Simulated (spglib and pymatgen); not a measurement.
Sr3TbRhO6: trigonal, a = 9.7961 Å, b = 9.7961 Å, c = 11.3627 Å, α = 90.00°, β = 90.00°, γ = 120.00°.

Task: Give the spacings of the planes (3 3 -2) and (031) and the angle between them.

Result: d(3 3 -2) = 1.569 Å, d(031) = 2.744 Å, angle between normals 42.2°; both lie in the zone [3 -1 3].

Task: Give the spacings of the planes (-1 3 -2) and (3 0 -2) and the angle between them.

Result: d(-1 3 -2) = 2.792 Å, d(3 0 -2) = 2.532 Å, angle between normals 68.5°; both lie in the zone [-6 -8 -9].

Task: Compute d for (1 2 -1) and (3 2 -1) and their interplanar angle.

Result: d(1 2 -1) = 3.086 Å, d(3 2 -1) = 1.918 Å, angle between normals 18.1°; both lie in the zone [0 -1 -2].

The structure is the DFT-relaxed one (GGA, GGA+U or r2SCAN) of Materials Project entry mp-18705. Worked out with spglib and pymatgen to 0.01 Å.
